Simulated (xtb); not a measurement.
xtb job for C₄H₅BO₂, SMILES O1C=COB1C=C, GFN2-xTB. 

```
$ xtb mol.xyz --gfn 2 --ohess tight --chrg 0 --uhf 0 --json
$ cat mol.xyz
12

C     -2.50050000     0.10420000    -0.27370000
C     -1.50850000     0.89190000    -0.01380000
B     -0.09950000     0.25040000     0.21730000
O      0.56540000    -0.77260000    -0.76440000
C      1.90330000    -0.84520000    -0.39250000
C      2.21710000    -0.10980000     0.63020000
O      1.04340000     0.59500000     1.05920000
H     -2.26880000    -0.97790000    -0.32720000
H     -3.49540000     0.44890000    -0.42730000
H     -1.57180000     2.03470000     0.10250000
H      2.57930000    -1.50050000    -0.93420000
H      3.13920000    -0.01160000     1.15720000
```

Output:

```
[...]
        12        2.0000           -0.4982394             -13.5578
        13        2.0000           -0.4774378             -12.9917
        14        2.0000           -0.4685054             -12.7487
        15        2.0000           -0.4609711             -12.5437
        16        2.0000           -0.4267495             -11.6124
        17        2.0000           -0.4201298             -11.4323
        18        2.0000           -0.3917577             -10.6603 (HOMO)
        19                         -0.2422734              -6.5926 (LUMO)
        20                         -0.1992526              -5.4219
        21                         -0.1128689              -3.0713
        22                          0.0767115               2.0874
        23                          0.0780580               2.1241
        24                          0.1490784               4.0566
        25                          0.1560179               4.2455
        26                          0.1775836               4.8323
        27                          0.2402960               6.5388
        28                          0.2669456               7.2640
        29                          0.3786666              10.3040
       ...                                ...                  ...
        33                          0.6468064              17.6005
      -------------------------------------------------------------
                  HL-Gap            0.1494843 Eh            4.0677 eV
             Fermi-level           -0.3170156 Eh           -8.6264 eV

     #   Z          covCN         q      C6AA      α(0)
     1   6 C        2.835    -0.074    29.839     8.952
     2   6 C        2.808    -0.114    30.877     9.104
     3   5 B        2.847     0.411    15.528     6.580
     4   8 O        1.656    -0.295    18.926     5.873
     5   6 C        2.961     0.058    26.700     8.475
     6   6 C        2.960     0.058    26.703     8.476
     7   8 O        1.656    -0.297    18.966     5.879
     8   1 H        0.926     0.050     2.323     2.383
     9   1 H        0.926     0.048     2.347     2.396
    10   1 H        0.925     0.046     2.373     2.409
    11   1 H        0.926     0.056     2.251     2.346
    12   1 H        0.926     0.056     2.251     2.346

 Mol. C6AA /au·bohr⁶  :       1719.796695
 Mol. C8AA /au·bohr⁸  :      41878.370449
 Mol. α(0) /au        :         65.218356


Wiberg/Mayer (AO) data.
largest (>0.10) Wiberg bond orders for each atom

 ---------------------------------------------------------------------------
     #   Z sym  total        # sym  WBO       # sym  WBO       # sym  WBO
 ---------------------------------------------------------------------------
     1   6 C    3.989 --     2 C    1.950     8 H    0.977     9 H    0.976
     2   6 C    3.985 --     1 C    1.950     3 B    1.030    10 H    0.968
     3   5 B    3.391 --     4 O    1.115     7 O    1.114     2 C    1.030
     4   8 O    2.367 --     3 B    1.115     5 C    1.102
     5   6 C    3.926 --     6 C    1.725     4 O    1.102    11 H    0.966
     6   6 C    3.925 --     5 C    1.725     7 O    1.101    12 H    0.966
     7   8 O    2.365 --     3 B    1.114     6 C    1.101
     8   1 H    0.998 --     1 C    0.977
     9   1 H    0.997 --     1 C    0.976
    10   1 H    0.998 --     2 C    0.968
    11   1 H    0.997 --     5 C    0.966
    12   1 H    0.997 --     6 C    0.966
 ---------------------------------------------------------------------------

Topologies differ in total number of bonds
Writing topology from bond orders to xtbtopo.mol

molecular dipole:
                 x           y           z       tot (Debye)
 q only:        0.132      -0.099      -0.033
   full:        0.340      -0.170      -0.034       0.970
molecular quadrupole (traceless):
                xx          xy          yy          xz          yz          zz
 q only:        4.491      -2.089      -2.267       0.004      -0.732      -2.225
  q+dip:        4.791      -1.907      -1.814       0.519       0.621      -2.977
   full:        4.506      -2.115      -2.380      -0.068      -0.963      -2.126

           -------------------------------------------------
          |                Geometry Summary                 |
           -------------------------------------------------

      molecular mass/u    :       95.8924852
   center of mass at/Å    :        0.2754717       0.0098307       0.0598789
  moments of inertia/u·Å² :        0.6448531E+02   0.2541110E+03   0.3185963E+03
rotational constants/cm⁻¹ :        0.2614182E+00   0.6633963E-01   0.5291220E-01

 * 12 selected distances

     #   Z          #   Z                                           value/Å
     1   6 C        2   6 C                                       1.3283313
     2   6 C        3   5 B                                       1.5521101 (max)
     3   5 B        4   8 O                                       1.3823481
     4   8 O        5   6 C                                       1.3540388
     5   6 C        6   6 C                                       1.3398990
     3   5 B        7   8 O                                       1.3820454
     6   6 C        7   8 O                                       1.3543703
     1   6 C        8   1 H                                       1.0772971
     1   6 C        9   1 H                                       1.0783868
     2   6 C       10   1 H                                       1.0829923
     5   6 C       11   1 H                                       1.0712395 (min)
     6   6 C       12   1 H                                       1.0714064

 * 5 distinct bonds (by element types)

   Z      Z             #   av. dist./Å        max./Å        min./Å
   1 H    6 C           5     1.0762644     1.0829923     1.0712395
   5 B    6 C           1     1.5521101     1.5521101     1.5521101
   6 C    6 C           2     1.3341151     1.3398990     1.3283313
   5 B    8 O           2     1.3821968     1.3823481     1.3820454
   6 C    8 O           2     1.3542045     1.3543703     1.3540388

           -------------------------------------------------
          |               Frequency Printout                |
           -------------------------------------------------
 projected vibrational frequencies (cm⁻¹)
eigval :       -0.00    -0.00    -0.00     0.00     0.00     0.00
eigval :       75.45   147.12   198.78   395.14   494.28   575.23
eigval :      579.70   692.79   747.74   800.70   822.49   863.65
eigval :      924.76   985.43  1038.32  1059.52  1074.52  1090.08
eigval :     1162.72  1241.47  1264.13  1301.03  1409.71  1579.45
eigval :     1663.00  3052.43  3089.04  3120.74  3162.27  3178.61
 reduced masses (amu)
   1: 11.58   2: 12.29   3: 12.10   4: 12.07   5: 11.94   6: 12.36   7:  9.17   8: 10.43
   9:  8.33  10: 11.34  11:  8.31  12: 11.26  13: 10.56  14: 10.20  15:  3.62  16:  3.20
  17: 13.87  18: 12.59  19:  3.89  20:  5.90  21:  1.83  22: 10.78  23:  6.43  24:  4.06
  25: 12.05  26:  7.62  27:  8.31  28:  7.11  29:  2.70  30: 11.36  31: 11.18  32:  1.81
  33:  1.57  34:  2.05  35:  1.80  36:  1.99
 IR intensities (km·mol⁻¹)
   1:  0.18   2:  0.06   3:  0.03   4:  0.02   5:  0.06   6:  0.01   7:  0.50   8:  0.98
   9:  0.86  10:  0.25  11:  2.00  12:  0.00  13:  0.87  14: 71.99  15:  0.00  16: 10.21
  17:  0.50  18:  6.06  19: 14.96  20: 36.07  21: 19.61  22: 10.11  23: 83.02  24:  2.61
  25: 17.98  26: 92.74  27:117.50  28: 59.28  29:  9.24  30:  0.54  31: 15.44  32: 29.39
  33: 22.34  34: 40.62  35:  0.16  36: 13.17
 Raman intensities (Ä⁴*amu⁻¹)
Molecule has the following symmetry elements: (sigma)
It seems to be the Cs point group
   1:  0.00   2:  0.00   3:  0.00   4:  0.00   5:  0.00   6:  0.00   7:  0.00   8:  0.00
   9:  0.00  10:  0.00  11:  0.00  12:  0.00  13:  0.00  14:  0.00  15:  0.00  16:  0.00
  17:  0.00  18:  0.00  19:  0.00  20:  0.00  21:  0.00  22:  0.00  23:  0.00  24:  0.00
  25:  0.00  26:  0.00  27:  0.00  28:  0.00  29:  0.00  30:  0.00  31:  0.00  32:  0.00
  33:  0.00  34:  0.00  35:  0.00  36:  0.00
 output can be read by thermo (or use thermo option).
 writing <g98.out> molden fake output.
 recommended (thermochemical) frequency scaling factor: 1.0
           -------------------------------------------------
          |             Thermodynamic Functions             |
           -------------------------------------------------

cs  symmetry found (for desy threshold:  0.10E+00) used in thermo

          ...................................................
          :                      SETUP                      :
          :.................................................:
          :  # frequencies                          30      :
          :  # imaginary freq.                       0      :
          :  linear?                             false      :
          :  only rotor calc.                    false      :
          :  symmetry                               cs      :
          :  rotational number                       1      :
          :  scaling factor                  1.0000000      :
          :  rotor cutoff                   50.0000000 cm⁻¹ :
          :  imag. cutoff                  -20.0000000 cm⁻¹ :
          :.................................................:

    mode    ω/cm⁻¹     T·S(HO)/kcal·mol⁻¹    T·S(FR)/kcal·mol⁻¹   T·S(vib)
   ------------------------------------------------------------------------
       1     75.45    -1.19432 ( 83.84%)    -0.93433 ( 16.16%)    -1.15229
       2    147.12    -0.80771 ( 98.68%)    -0.73667 (  1.32%)    -0.80678
       3    198.78    -0.63934 ( 99.60%)    -0.64757 (  0.40%)    -0.63937
   ------------------------------------------------------------------------

   temp. (K)  partition function   enthalpy   heat capacity  entropy
                                   cal/mol     cal/K/mol   cal/K/mol   J/K/mol
 298.15  VIB   18.3                 2245.293     16.874     13.163
         ROT  0.175E+06              888.752      2.981     26.967
         INT  0.319E+07             3134.045     19.855     40.130
         TR   0.909E+27             1481.254      4.968     39.575
         TOT                        4615.2992    24.8229    79.7052   333.4864

       T/K    H(0)-H(T)+PV         H(T)/Eh          T*S/Eh         G(T)/Eh
   ------------------------------------------------------------------------
    298.15    0.735495E-02    0.934476E-01    0.378705E-01    0.555771E-01
   ------------------------------------------------------------------------

         :::::::::::::::::::::::::::::::::::::::::::::::::::::
         ::                  THERMODYNAMIC                  ::
         :::::::::::::::::::::::::::::::::::::::::::::::::::::
         :: total free energy         -20.450877107861 Eh   ::
         ::.................................................::
         :: total energy              -20.506454212449 Eh   ::
         :: zero point energy           0.086092656598 Eh   ::
         :: G(RRHO) w/o ZPVE           -0.030515552010 Eh   ::
         :: G(RRHO) contrib.            0.055577104588 Eh   ::
         :::::::::::::::::::::::::::::::::::::::::::::::::::::

optimized geometry written to: xtbopt.xyz


           -------------------------------------------------
          | TOTAL ENERGY              -20.506454212449 Eh   |
          | TOTAL ENTHALPY            -20.413006608438 Eh   |
          | TOTAL FREE ENERGY         -20.450877107861 Eh   |
          | GRADIENT NORM               0.000355179048 Eh/α |
          | HOMO-LUMO GAP               4.067674869284 eV   |
           -------------------------------------------------

------------------------------------------------------------------------
Note: The following floating-point exceptions are signalling: IEEE_UNDERFLOW_FLAG IEEE_DENORMAL
normal termination of xtb
------------------------------------------------------------------------
 total:
 SCF:
 ANC optimizer:
 analytical hessian:
```

Self-consistency was reached.

Cost: around 0.5 core-seconds (rough).
